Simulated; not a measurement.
## C on Al(100): change of the work function

How does C on the hollow site change the work function of Al(100) as the layer fills?

Main program and level: unnamed code; plane-wave DFT, PBE, built-in PAW.

## (1) The structure

The cell holds 4 atoms: 4 Al. Its edges and angles: a = 2.864 Å, b = 2.864 Å, c = 24.075 Å, α = 90.0°, β = 90.0°, γ = 90.0°. Vacuum lies along c.

## (2) The clean slab

The bare slab comes first, as the zero from which every change is counted. The two lowest layers are held at bulk places and the upper ones relax. The dipole correction removes the false field that a one-sided slab makes across the periodic vacuum, so each face gets a flat vacuum level of its own.

input.yaml

```yaml
crystal:
  lattice:
    - [2.8637824638, 0.0, 0.0]
    - [0.0, 2.8637824638, 0.0]
    - [0.0, 0.0, 24.075]
  atoms:
    - { symbol: Al, position: [0.5, 0.5, 0.3738317757] }
    - { symbol: Al, position: [0.0, 0.0, 0.4579439252] }
    - { symbol: Al, position: [0.5, 0.5, 0.5420560748] }
    - { symbol: Al, position: [0.0, 0.0, 0.6261682243] }
kpoints:
  mp_grid: { grid: [12, 12, 1] }
hamiltonian:
  xc: pbe
scf:
  occupations: { method: fermi_dirac, width: 0.1 }
  convergence: { dr2_threshold: 1.0e-08 }
efield:
  axis: 3
  dipole_correction: true
  ramp_position: 0.97
  ramp_width: 0.06
relax:
  f_tol: 0.02
  max_steps: 60
  constraints: [{ sites: [0, 1] }]
output:
  write_potential: true
  write_density: true
  volumetric_format: npy
```

Run with:

```bash
$ dft run input.yaml --threads 2 --pin off --max-ram 4096MiB --backend cpu --events-out ev --progress --plain --runs-dir out
```

Numbers of over 12 decimals in the logs are rounded to 6 here.

The log of the run:

```text
Engine: dft, aarch64-unknown-linux-gnu
Pseudopotentials: kind: paw
Pseudopotential: Al, paw, valence charge 3, recommended cutoff 420 eV (normal), Al.paw
Functional definition: PBE
  parameter kappa = 0.804
  parameter beta = 0.066725
  exchange = pbe_x(kappa = kappa, mu = beta*pi^2/3)
  correlation = pbe_c(beta = beta)
Crystal: 4 atoms, lattice volume = 197.445 Å³
Basis set: ecut = 420 eV, 3877 PW (Γ), exchange–correlation on 40×40×324 points (8 copies of the dense FFT grid, shifted against one another)
Bands: 10, of which v1, the nominal top of the filled ones, is band 6 counted from 1 (5 counted from 0)
Symmetry: 8 space group operations
k-points: 28 of 144
Non-local potential: Al, projectors of the file, l = 0: 2, l = 1: 2, l = 2: 1
PAW form: soft (Blöchl's): semilocal exchange-correlation on the pseudo side does not see the compensation charge
PAW one-centre angular grid: Al, 110 points (default); XC on 64 Gauss nodes
Initial density: superposition of atomic densities (neutral atoms: chi_scale 0, normalization atom), corrected by the library's trained network
Initial wavefunctions: pseudopotential atomic-orbital guess
Functional: x = pbe(κ = 0.804, μ = 0.219515), c = pbe(β = 0.066725)
SCF iter   1: F=—  HF=-2149.073312 eV  |F-HF|=—  |Δ(HF+E_count)|=         —  Δρ=1.35e-3  dr2=4.43e-2  ethr=1.77e-3  p=0.000 e·Å  D=4.85e-14 V/Å  ΔV_dip=-0.00 eV  dr2_dipole=8.88e-8  V_vac-E_F(+/−)=4.19/4.19 eV  ⟨swp⟩=7.7  Hψ=2497  notcnv=0
efield: sawtooth ramp at fractional position 0.9700 (set: `efield.ramp_position`, or a place that a band, a saddle search or an elastic batch's reference lends), width 0.0600; the density the first Hamiltonian is built on has a dipole p = 0.000 e·Å; the dipole correction subtracts the counter field D = 4.85e-14 V/Å, which shifts the + side's vacuum level by -0.00 eV against the − side's; the planar-averaged density in the ramp window peaks in size at 7.4e-6 e/Å³
preconditioner: auto → LDOS  [metal: Δε(μ)=0.111 eV  Ē_g=6.245 eV  σ=0.100 eV  W_gap=0.27  n_scr=12 (ndim 8)  ℏωp=9.2 eV  f_vac=0.539  D(μ)=1.77/eV (n_scr^D=8)  β→1.0]
SCF iter   2: F=—  HF=-2149.069339 eV  |F-HF|=—  |Δ(HF+E_count)|=   3.97e-3  Δρ=3.72e-4  dr2=2.51e-4  ethr=3.69e-4  p=-0.000 e·Å  D=-1.60e-6 V/Å  ΔV_dip=0.00 eV  dr2_dipole=1.12e-7  V_vac-E_F(+/−)=4.30/4.30 eV  ⟨swp⟩=1.2  Hψ=520  notcnv=0
SCF iter   3: F=—  HF=-2149.069584 eV  |F-HF|=—  |Δ(HF+E_count)|=   2.45e-4  Δρ=6.51e-5  dr2=6.56e-5  ethr=2.09e-6  p=0.000 e·Å  D=1.17e-6 V/Å  ΔV_dip=-0.00 eV  dr2_dipole=1.46e-9  V_vac-E_F(+/−)=4.30/4.30 eV  ⟨swp⟩=2.6  Hψ=554  notcnv=0
SCF iter   4: F=—  HF=-2149.069765 eV  |F-HF|=—  |Δ(HF+E_count)|=   1.81e-4  Δρ=1.90e-5  dr2=7.49e-6  ethr=5.47e-7  p=0.000 e·Å  D=1.08e-6 V/Å  ΔV_dip=-0.00 eV  dr2_dipole=3.54e-11  V_vac-E_F(+/−)=4.30/4.30 eV  ⟨swp⟩=1.5  Hψ=320  notcnv=0
SCF iter   5: F=—  HF=-2149.069768 eV  |F-HF|=—  |Δ(HF+E_count)|=   2.44e-6  Δρ=2.86e-6  dr2=1.77e-8  ethr=6.24e-8  p=0.000 e·Å  D=1.06e-7 V/Å  ΔV_dip=-0.00 eV  dr2_dipole=2.63e-10  V_vac-E_F(+/−)=4.30/4.30 eV  ⟨swp⟩=2.1  Hψ=349  notcnv=0
SCF iter   6: F=-2149.069768 eV  HF=-2149.069768 eV  |F-HF|=2.22e-9  |Δ(HF+E_count)|=   1.31e-7  Δρ=9.92e-7  dr2=8.46e-9  ethr=8.33e-11  p=0.000 e·Å  D=2.76e-7 V/Å  ΔV_dip=-0.00 eV  dr2_dipole=9.46e-11  V_vac-E_F(+/−)=4.30/4.30 eV  ⟨swp⟩=10.3  Hψ=2053  notcnv=0
SCF 1 converged in 6 iterations: F = -2149.069768 eV  dr2 = 8.46e-9
  greatest PAW one-centre occupation: 0.476 electrons in one spin orbital (limit 2), on the Al atom at site 0 (counted from 0), in its partial waves of l = 0
relax step   1: F+E_penalty+E_count = -2149.06976777 eV  Δ(F+E_penalty+E_count) = +0.000e0 eV  max|allowed force component| = 8.598e-2 eV/Å  Δτ_max = 0.0000 Å  (6 SCF iters, accepted)
Initial density: handed on by an earlier stage of this run
Initial wavefunctions: those handed on with the density
iter 1 solved again at ethr=3.58e-5 eV; its pass at ethr=3.10e-3 eV (dr2=4.30e-3 eV) is discarded
SCF iter   1: F=—  HF=-2149.070734 eV  |F-HF|=—  |Δ(HF+E_count)|=         —  Δρ=3.87e-4  dr2=4.25e-3  ethr=3.58e-5  p=0.000 e·Å  D=2.76e-7 V/Å  ΔV_dip=-0.00 eV  dr2_dipole=8.48e-4  V_vac-E_F(+/−)=4.30/4.30 eV  ⟨swp⟩=1.1  Hψ=1337  notcnv=0
efield: sawtooth ramp at fractional position 0.9700 (set: `efield.ramp_position`, or a place that a band, a saddle search or an elastic batch's reference lends), width 0.0600; the density the first Hamiltonian is built on has a dipole p = 0.000 e·Å; the dipole correction subtracts the counter field D = 2.76e-7 V/Å, which shifts the + side's vacuum level by -0.00 eV against the − side's; the planar-averaged density in the ramp window peaks in size at 1.1e-7 e/Å³
preconditioner: auto → LDOS  [metal: Δε(μ)=0.091 eV  Ē_g=6.216 eV  σ=0.100 eV  W_gap=0.22  n_scr=12 (ndim 8)  ℏωp=9.2 eV  f_vac=0.537  D(μ)=1.89/eV (n_scr^D=10)  β→1.0]
SCF iter   2: F=—  HF=-2149.070368 eV  |F-HF|=—  |Δ(HF+E_count)|=   3.66e-4  Δρ=2.37e-4  dr2=6.53e-4  ethr=3.54e-5  p=0.000 e·Å  D=5.37e-5 V/Å  ΔV_dip=-0.00 eV  dr2_dipole=5.89e-5  V_vac-E_F(+/−)=4.30/4.30 eV  ⟨swp⟩=2.3  Hψ=395  notcnv=0
SCF iter   3: F=—  HF=-2149.070334 eV  |F-HF|=—  |Δ(HF+E_count)|=   3.36e-5  Δρ=4.24e-5  dr2=3.63e-5  ethr=5.44e-6  p=0.000 e·Å  D=3.76e-4 V/Å  ΔV_dip=-0.01 eV  dr2_dipole=5.08e-6  V_vac-E_F(+/−)=4.29/4.30 eV  ⟨swp⟩=2.6  Hψ=441  notcnv=0
SCF iter   4: F=—  HF=-2149.070509 eV  |F-HF|=—  |Δ(HF+E_count)|=   1.74e-4  Δρ=8.66e-6  dr2=3.60e-7  ethr=3.03e-7  p=0.000 e·Å  D=3.71e-4 V/Å  ΔV_dip=-0.01 eV  dr2_dipole=7.84e-10  V_vac-E_F(+/−)=4.29/4.30 eV  ⟨swp⟩=1.8  Hψ=405  notcnv=0
SCF iter   5: F=—  HF=-2149.070509 eV  |F-HF|=—  |Δ(HF+E_count)|=   2.02e-7  Δρ=2.82e-6  dr2=1.68e-8  ethr=3.00e-9  p=0.000 e·Å  D=3.75e-4 V/Å  ΔV_dip=-0.01 eV  dr2_dipole=8.08e-10  V_vac-E_F(+/−)=4.29/4.30 eV  ⟨swp⟩=2.5  Hψ=527  notcnv=0
SCF iter   6: F=-2149.070509 eV  HF=-2149.070509 eV  |F-HF|=3.50e-9  |Δ(HF+E_count)|=   4.54e-8  Δρ=6.31e-7  dr2=1.38e-9  ethr=8.33e-11  p=0.000 e·Å  D=3.78e-4 V/Å  ΔV_dip=-0.01 eV  dr2_dipole=1.04e-10  V_vac-E_F(+/−)=4.29/4.30 eV  ⟨swp⟩=9.2  Hψ=1837  notcnv=0
SCF 2 converged in 6 iterations: F = -2149.070509 eV  dr2 = 1.38e-9
  greatest PAW one-centre occupation: 0.477 electrons in one spin orbital (limit 2), on the Al atom at site 3 (counted from 0), in its partial waves of l = 0
relax step   2: F+E_penalty+E_count = -2149.07050878 eV  Δ(F+E_penalty+E_count) = -7.410e-4 eV  max|allowed force component| = 1.989e-2 eV/Å  Δτ_max = 0.0157 Å  (6 SCF iters, accepted)
NSCF: frozen V_eff on 28 k-points
the search or the solves at the SCF's close seem to have found levels that the self-consistency loop had missed (the run counts 1). By its estimate they hold under 1e-12 electrons; where the run keeps them, the occupations were computed again with them
WARN: The output density's exchange-correlation potential varies sharply where the density is thin. Do not read a vacuum level from v_tot or v_xc, or from such a field of the output density. On a cell that repeats whose density bears no net charge and no dipole along the vacuum's axis use v_es (v_loc + v_h of the components); under efield.dipole_correction with no amplitude use v_es + v_field, which holds any externa [...]
SCF converged after 6 iterations
Free energy (F): -2149.070509 eV
Harris-Foulkes:  -2149.070509 eV  (|F-HF|=3.50e-9)
Internal energy: -2149.011085 eV  (E = F + TS)
E sigma→0 (E₀):  -2149.040797 eV
Entropy (-TS):   -0.059424 eV (-14.856 meV/atom)
Fermi energy:    -0.147918 eV
Dipole field:    D = 0.000364 V/Å  (p = 0.000397 e·Å, saw-weighted, corrected)
Work function:   Φ+ = 4.2929 eV   Φ− = 4.3016 eV
Levels:          The Fermi level and band energies are counted from a zero that moves with the ramp; work functions are not
--- Per-component energies (eV) ---
  E_band       = -50.329322
  E_kinetic    = 85.713779
  E_local      = -2761.717942  (includes V_loc(G=0)·N_el)
  E_nonlocal   = 41.955322
  E_hartree    = 1354.964273
  E_xc         = -155.889556
  E_vxc        = -111.721351  (∫ρ·V_xc dr)
  E_paw        = -1869.136310  (= ΣΔE_a)
  E_vpaw       = -14.488216  (= ΣTr[D̂ρ^β])
  E_aug_tail   = -0.000009  (compensation charges beyond the density's cutoff)
  E_efield     = 0.000000  (sawtooth field / dipole correction)
  E_vefield    = 0.000005  (∫n·V_field dr)
  E_ewald      = 1155.099357
  E_smearing   = -0.059424  (= −TS)
  E_closure    = -0.000000  (closes the sum)
  Σ components = -2149.070509   (vs F -2149.070509, Δ=0.00e0)
--- Forces (eV/Å), atoms counted from 1 ---
  atom   1  Al    -0.00000000     0.00000000    -0.04353654
  atom   2  Al     0.00000000     0.00000000     0.03675555
  atom   3  Al    -0.00000000     0.00000000     0.01989343
  atom   4  Al    -0.00000000     0.00000000    -0.01311350
  max |Σ_I F_I| component: 1.05e-6 eV/Å
--- Band table (eV; the first three rows and the last of 28) ---
  k-point 0: bands = ["-10.7344", "-9.3519", "-7.2434", "-4.4197", "-2.1006", "1.3274", "3.2832", "4.1394", "4.3751", "5.5434"]
  k-point 1: bands = ["-10.6095", "-9.2280", "-7.1208", "-4.2979", "-1.9846", "1.4396", "3.4047", "3.5200", "4.2685", "4.4924"]
  k-point 2: bands = ["-10.2356", "-8.8569", "-6.7537", "-3.9335", "-1.6377", "1.1533", "1.8770", "2.5034", "3.7893", "4.4870"]
  k-point 27: bands = ["-2.5943", "-2.5943", "-1.3140", "-1.3140", "-1.2842", "-1.2630", "0.1501", "0.1695", "0.6486", "0.6486"]
--- Relaxed structure (2 steps of the walk, 2 accepted, 0 SCFs on fresh bases) ---
  F+E_penalty+E_count = -2149.07050878 eV   max|allowed force component| = 1.989e-2 eV/Å
  atoms:
    - { symbol: Al, position: [0.5, 0.5, 0.373832] }
    - { symbol: Al, position: [0.0, 0.0, 0.457944] }
    - { symbol: Al, position: [0.5, 0.5, 0.541405] }
    - { symbol: Al, position: [0, 0.0, 0.626621] }
```

Wall time 5.9 s (2 threads of Arm Neoverse V2, shared host); peak memory 0.36 GiB; 11 s of CPU time.

Step by step:

| step | energy less that of the first step (eV) | largest force component (eV/Å) |
| --- | --- | --- |
| 1 | 0.0000 | 0.0860 |
| 2 | -0.0007 | 0.0199 |

The run keeps the 8 symmetry operations that it works with, so distortions that break them were not tested.

The atoms that moved most (Å):

```csv
atom,dx,dy,dz,length
Al3,0.000,0.000,-0.016,0.016
Al4,0.000,0.000,0.011,0.011
```

The relaxed structure:

```xyz
4
Lattice="2.8638 0.0000 0.0000 0.0000 2.8638 0.0000 0.0000 0.0000 24.0750" Properties=species:S:1:pos:R:3
Al    1.4319    1.4319    9.0000
Al    0.0000    0.0000   11.0250
Al    1.4319    1.4319   13.0343
Al    0.0000    0.0000   15.0859
```

Numbers from this step:

```
energy at zero smearing   : -2149.0408 eV
work function, upper face : 4.293 eV
dipole along the normal   : 3.97e-4 e·Å
```

Running mean over 2.025 Å of the planar mean; the ramp of the sawtooth is left out. Electron's electrostatic potential energy less the Fermi level against z:

```csv
z (Å),electron's electrostatic potential energy less the Fermi level (eV)
3,4.30
4,4.30
5,4.30
6,4.23
7,3.50
8,-0.524
9,-4.18
10,-4.56
11,-4.58
12,-4.62
13,-4.56
14,-4.45
15,-4.25
16,-0.942
17,3.30
18,4.21
19,4.29
20,4.29
21,4.29
```

The relaxation took 2 steps and lowered the energy by 7.4e-4 eV; the largest force on the free atoms ends at 0.020 eV/Å.

The work function of the upper face is 4.29 eV.

(Part 1 of 4 ends here.)

[Logs are printed without paths, hosts, clocks, repeated set-up lines and the standing remarks that a program may print on its own settings, such as how far it seeks lower states.]

[Hosts, paths, dates, database ids (printed as entryN), source tags and the programs' standing remarks are cut or masked in the printed files.]

[Maps of the electrostatic potential energy from the program leave out the sawtooth potential of an applied field or a dipole correction, so their vacuum need not be flat; planar profiles and work functions include it.]
